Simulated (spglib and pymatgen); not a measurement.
Space group P4/nmm, origin choice 1 (No. 129); a = b = 4.285 Å, c = 10.991 Å, α = β = γ = 90.00°

```
atom  site  symmetry       x       y       z
----  ----  --------  ------  ------  ------
Sn      2c       4mm  0.5000  0.0000  0.3722
Se      2c       4mm  0.0000  0.5000  0.3840
```

All Se atoms are moved by 0.15 Å along [010], the rest is kept.

Problem. Give the symmetry of the changed crystal and its independent sites.

Solution. Orthorhombic, point group mm2 (order 4, from 16), Pearson symbol oP4. Sites in one of the equivalent settings:

Space group Pmn2₁ (No. 31); a = c = 4.285 Å, b = 10.991 Å, α = β = γ = 90.00°

```json
[
 {"atom": "Sn", "site": "2a", "symmetry": "m..", "x": "0.0000", "y": "0.3722", "z": "0.5000"},
 {"atom": "Se", "site": "2a", "symmetry": "m..", "x": "0.5000", "y": "0.3840", "z": "0.0350"}
]
```

Structure: Materials Project mp-8936, relaxed with DFT. Worked out with spglib and pymatgen to 0.01 Å.
